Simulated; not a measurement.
Band structure of the (001) slab of MgGa (cut from a parent of space group no. 225; 8 atoms in the cell).

```
CELL_PARAMETERS angstrom
      3.99598     0.00000     0.00000
     -3.99598     3.99598     0.00000
      0.00000     0.00000    20.47680
ATOMIC_POSITIONS crystal
  Ga 0.00000 0.00000 0.43101
  Ga 0.00000 0.50000 0.29302
  Ga 0.00000 0.00000 0.70698
  Ga 0.00000 0.50000 0.56900
  Mg 0.00000 0.50000 0.43101
  Mg 0.00000 0.00000 0.29302
  Mg 0.00000 0.50000 0.70698
  Mg 0.00000 0.00000 0.56900
```

Computed with LDA (PW92), PAW files made with PBE (plane waves).

Settings: basis.ecutwfc = 30.9 Ry; kpoints.mp_grid.grid = 10 10 1; hamiltonian.xc = lda; hamiltonian.pseudopotentials = {kind: paw} (the program's default PAW files); scf.occupations.method = cold; scf.occupations.width = 0.0073 Ry; kpoints.band_path.path = [[0.5, 0.0, 0.0], [0.0, 0.0, 0.0], [0.0, 0.5, 0.0], [0.5, 0.0, 0.0]]; kpoints.band_path.npoints = 16.

The starting cell comes from a database of computed structures (which also holds hypothetical and non-ambient phases and stackings), without a prior relaxation at this level. The slab is cut from that crystal, and its faces are unrelaxed.

Levels in eV from the Fermi level, bands 42 to 49:
```json
[
 {"point": "M", "42": "-2.74", "43": "-2.14", "44": "-2.14", "45": "-1.22", "46": "-1.22", "47": "-1.01", "48": "-1.01", "49": "-0.19"},
 {"point": "Γ", "42": "-0.93", "43": "0.46", "44": "0.56", "45": "0.56", "46": "1.14", "47": "1.14", "48": "1.86", "49": "2.00"},
 {"point": "X", "42": "-3.58", "43": "-2.58", "44": "-2.58", "45": "-0.05", "46": "-0.05", "47": "1.54", "48": "1.54", "49": "2.43"}
]
```

Bands cross the Fermi level along this path, so the cell is metallic at this level.

Keys are those of the program.
